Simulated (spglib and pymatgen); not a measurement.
# SmHo3 in P6₃/mmc

Space group P6₃/mmc (No. 194); a = b = 7.223 Å, c = 5.776 Å, α = β = 90.00°, γ = 120.00°

```json
[
 {"atom": "Sm", "site": "2d", "symmetry": "-6m2", "x": "0.6667", "y": "0.3333", "z": "0.2500"},
 {"atom": "Ho", "site": "6h", "symmetry": "mm2", "x": "0.1652", "y": "0.3304", "z": "0.2500"}
]
```

Question: Decompose the zone-centre vibrations into irreducible representations and say which are IR or Raman active.

Answer: Point group 6/mmm, 8 atoms in the primitive cell, 24 modes. Γ = A1g + A2g + 2B1g + E1g + 3E2g + 2A2u + B1u + B2u + 3E1u + E2u. Acoustic: A2u + E1u. IR active: A2u + 2E1u. Raman active: A1g + E1g + 3E2g. Silent: A2g + 2B1g + B1u + B2u + E2u. (Labels as in phonopy's character tables, standard setting.)

Structure: Materials Project mp-1187022, relaxed with DFT. Worked out with spglib and pymatgen to 0.01 Å.
